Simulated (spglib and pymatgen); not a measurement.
An unreduced description of a crystal follows.

```
ErMnO3
1.0
   -5.75414     7.32289     5.19874
    0.00000    -7.32289     0.00000
    0.00000     0.00000     5.19874
Er Mn O
4 4 12
Cartesian
 -0.56103  -5.35772   2.51754
 -4.40456  -1.69627   5.11691
 -3.43810   1.96517   5.31062
 -1.52749  -1.69627   2.71125
 -1.04426  -3.52700   5.21376
 -1.04426   0.13445   5.21376
 -3.92133   0.13445   7.81313
 -3.92133   3.79589   7.81313
 -2.04007   0.55163   6.77640
 -3.67632  -1.69627   7.18393
 -1.28927  -5.35772   4.58456
 -4.16634   1.96517   8.44234
 -4.91714   3.37871   6.25050
 -0.79925  -1.69627   5.84297
 -2.92552  -3.10981   4.17703
 -4.91714   0.55163   6.25050
 -0.04845  -3.10981   3.65113
 -2.04007  -3.94418   6.77640
 -0.04845  -0.28274   3.65113
 -2.92552  -0.28274   4.17703
```

Task: Determine the space group and list the independent atoms.

Result: Orthorhombic, point group mmm, Pearson symbol oP20; the primitive cell holds 20 atoms. Sites, in one of the equivalent choices of origin:

Space group Pnma (No. 62); a = 5.754 Å, b = 7.323 Å, c = 5.199 Å, α = β = γ = 90.00°

```tsv
atom	site	symmetry	x	y	z
Er	4c	.m.	0.0840	0.7500	0.4814
Mn	4a	-1	0.0000	0.0000	0.0000
O	8d	1	0.1731	0.0570	0.6994
O	4c	.m.	0.0426	0.2500	0.1210
```

The structure is the DFT-relaxed one (GGA, GGA+U or r2SCAN) of Materials Project entry mp-19319. By spglib and pymatgen, symprec 0.01 Å.
